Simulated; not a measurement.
Process, species as SMILES: C[Si](F)(F)F [trifluoro(methyl)silane] + 4 [H][H] (H2) -> C (CH4) + 3 F (HF) + [SiH4] (SiH4)
Each molecule is optimised on its own at B3LYP-D3(BJ)/def2-TZVP.

Property: energy of full hydrogenation (electronic energy difference), in kcal/mol. Correlated levels leave the core frozen unless marked. Spin-orbit coupling is left out. Non-relativistic unless marked X2C. Basis-set limits of correlation are two-point, X^-3; Hartree-Fock from the larger set.

```
level                                        program  energy of full hydrogenation (kcal/mol)
------------------------------------  --------------  ---------------------------------------
B97M-V/def2-TZVPD                            unnamed                                     90.7
PBE0/def2-SVP                                unnamed                                     77.7
PBE0/def2-TZVP                               unnamed                                     85.2
PBE0/def2-TZVPD                              unnamed                                     80.8
BHLYP-D3(BJ)/def2-TZVPD              unnamed + dftd3                                        ?
r2SCANh-D4/def2-TZVPD                unnamed + dftd4                                        ?
LC-wPBE-D3(BJ)/def2-TZVPD            unnamed + dftd3                                     84.6
LC-wPBE/def2-TZVPD                           unnamed                                     83.4
PBE-QIDH/def2-TZVPD                          unnamed                                        ?
RPA@PBE/cc-pV(T+d)Z                          unnamed                                        ?
RPA@PBE/cc-pV(Q+d)Z                          unnamed                                     87.2
SCS-MP2/cc-pV(Q+d)Z                          unnamed                                     91.9
CCSD/aug-cc-pV(D+d)Z                         unnamed                                     67.6
X2C-CCSD(T)/cc-pVTZ-DK                       unnamed                                     84.3
CCSD(T)/CBS(cc-pV(T+d)Z,cc-pV(Q+d)Z)         unnamed                                     90.7
```

Question: Some entries are withheld; supply them.

Answer: 
- BHLYP-D3(BJ)/def2-TZVPD, energy of full hydrogenation (kcal/mol): 88.6
- r2SCANh-D4/def2-TZVPD, energy of full hydrogenation (kcal/mol): 92.8
- PBE-QIDH/def2-TZVPD, energy of full hydrogenation (kcal/mol): 86.9
- RPA@PBE/cc-pV(T+d)Z, energy of full hydrogenation (kcal/mol): 85.9
